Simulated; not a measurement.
The net magnetic moment of the cell in a series of structures.

Cell A: a slab of Ni (fcc, Fm-3m) cut along (111), 24 atoms, hexagonal cell of 4.98 Å (21.5 Å²), symmetry P-3m1, 10.1 Å thick under 16 Å of vacuum, in-plane vectors held at the crystal's; planes from bottom to top: Ni4 × 6; all atoms within 0.5 Å of the crystal's sites, so no reconstruction; spin state with PBE: parallel moments, net moment 15.7 μB a cell, k-point mesh 11×11×1.
```
CELL_PARAMETERS angstrom
      4.97942     0.00000     0.00000
      2.48971     4.31230     0.00000
      0.00000     0.00000    26.16419
ATOMIC_POSITIONS crystal
  Ni 0.16667 0.16667 0.30687
  Ni 0.66667 0.16667 0.30687
  Ni 0.16667 0.66667 0.30687
  Ni 0.66667 0.66667 0.30687
  Ni 0.83333 0.33333 0.38351
  Ni 0.33333 0.33333 0.38351
  Ni 0.83333 0.83333 0.38351
  Ni 0.33333 0.83333 0.38351
  Ni 0.00000 0.00000 0.46113
  Ni 0.50000 0.00000 0.46113
  Ni 0.00000 0.50000 0.46113
  Ni 0.50000 0.50000 0.46113
  Ni 0.16667 0.16667 0.53887
  Ni 0.66667 0.16667 0.53887
  Ni 0.16667 0.66667 0.53887
  Ni 0.66667 0.66667 0.53887
  Ni 0.83333 0.33333 0.61649
  Ni 0.33333 0.33333 0.61649
  Ni 0.83333 0.83333 0.61649
  Ni 0.33333 0.83333 0.61649
  Ni 0.00000 0.00000 0.69313
  Ni 0.50000 0.00000 0.69313
  Ni 0.00000 0.50000 0.69313
  Ni 0.50000 0.50000 0.69313
```

Cell B: a slab of Ni (fcc, Fm-3m) cut along (111), 25 atoms, hexagonal cell of 4.98 Å (21.5 Å²), symmetry P3m1, 11.3 Å thick under 16 Å of vacuum, in-plane vectors held at the crystal's; planes from bottom to top: Ni4 × 6 | O, its two faces unlike (dipole correction applied); added, foreign or displaced atoms, above the top plane: O bound to 3 Ni at 1.83 Å; spin state with PBE: parallel moments, net moment 15.4 μB a cell, k-point mesh 11×11×1.
```
CELL_PARAMETERS angstrom
      4.97942     0.00000     0.00000
      2.48971     4.31230     0.00000
      0.00000     0.00000    27.31451
ATOMIC_POSITIONS crystal
  Ni 0.16665 0.16670 0.29371
  Ni 0.66667 0.16667 0.29378
  Ni 0.16665 0.66665 0.29371
  Ni 0.66670 0.66665 0.29371
  Ni 0.83336 0.33336 0.36716
  Ni 0.33328 0.33336 0.36716
  Ni 0.83336 0.83328 0.36716
  Ni 0.33333 0.83333 0.36708
  Ni 0.00037 0.99982 0.44153
  Ni 0.49982 0.99982 0.44153
  Ni 0.00000 0.50000 0.44144
  Ni 0.49982 0.50037 0.44153
  Ni 0.16685 0.16630 0.51609
  Ni 0.66667 0.16667 0.51567
  Ni 0.16685 0.66685 0.51609
  Ni 0.66630 0.66685 0.51609
  Ni 0.83282 0.33282 0.58985
  Ni 0.33436 0.33282 0.58985
  Ni 0.83282 0.83436 0.58985
  Ni 0.33333 0.83333 0.59171
  Ni 0.00673 0.99664 0.66632
  Ni 0.49664 0.99664 0.66632
  Ni 0.00000 0.50000 0.66171
  Ni 0.49664 0.50673 0.66632
  O  0.66667 0.16667 0.70640
```

All numbers come from an electronic-structure code, plane waves with PAW, its PAW set soft_1, cutoff 420 eV, 500 eV for r2SCAN. The structures are at rest with PBE, within the held lattices; other levels are single points on them. Neutral cells; Fermi-Dirac smearing of at most 0.10 eV in the solids, energies taken to zero width. The lattices are those relaxed with PBE, so at other levels the solids can be strained, which adds to the spread. Larger cells are relaxed from a start prepared with the learned potential CHGNet till forces fall under 0.03 eV/Å, which some starts already meet. The structures are the rest points that the relaxations reached, not proven lowest. The d electrons get no Hubbard U. Spin states are those reached from the starting moments, not proven ground states. Values are for these cell sizes. A dispersion term ran beside these levels; it doesn't touch the electrons. Collinear spins.

Values (μB):

| cell | PBE | r2SCAN |
|---|---|---|
| A | 15.72 | 18.70 |
| B | 15.37 | 18.33 |

With PBE the value of A exceeds that of B by 0.35 μB. With r2SCAN the value of A exceeds that of B by 0.37 μB.
